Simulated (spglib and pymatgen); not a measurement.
Sr₅Bi₃ in P6₃/mcm

Space group P6₃/mcm (No. 193); a = 9.7343 Å, b = 9.7343 Å, c = 7.5724 Å, α = 90.00°, β = 90.00°, γ = 120.00°

```csv
atom,site,symmetry,x,y,z
Sr,4d,3.2,0.3333,0.6667,0.0000
Sr,6g,m2m,0.2522,0.2522,0.2500
Bi,6g,m2m,0.6101,0.6101,0.2500
```

In the conventional cell, repeated periodically, the Bi atom at (0.6101, 0.6101, 0.2500) of the first cell is replaced by Sc; no atom relaxes.

Q: What space group results, and how do the sites split?

A: Orthorhombic, point group mm2 (order 4, from 24), Pearson symbol oS32. (No energy is implied.) Sites in one of the equivalent settings:

Space group Amm2 (No. 38); a = 7.572 Å, b = 16.860 Å, c = 9.734 Å, α = β = γ = 90.00°

```csv
atom,site,symmetry,x,y,z
Sr,8f,1,0.2500,0.3333,0.0000
Sr,4d,m..,0.0000,0.3739,0.3739
Sr,4e,m..,0.5000,0.1261,0.1261
Sr,2b,mm2,0.5000,0.5000,0.2478
Sr,2a,mm2,0.0000,0.0000,0.2522
Bi,4d,m..,0.0000,0.1949,0.1949
Bi,4e,m..,0.5000,0.3051,0.3051
Bi,2b,mm2,0.5000,0.5000,0.8899
Sc,2a,mm2,0.0000,0.0000,0.6101
```

The structure is the DFT-relaxed one (GGA, GGA+U or r2SCAN) of Materials Project entry mp-29620. By spglib and pymatgen, symprec 0.01 Å.
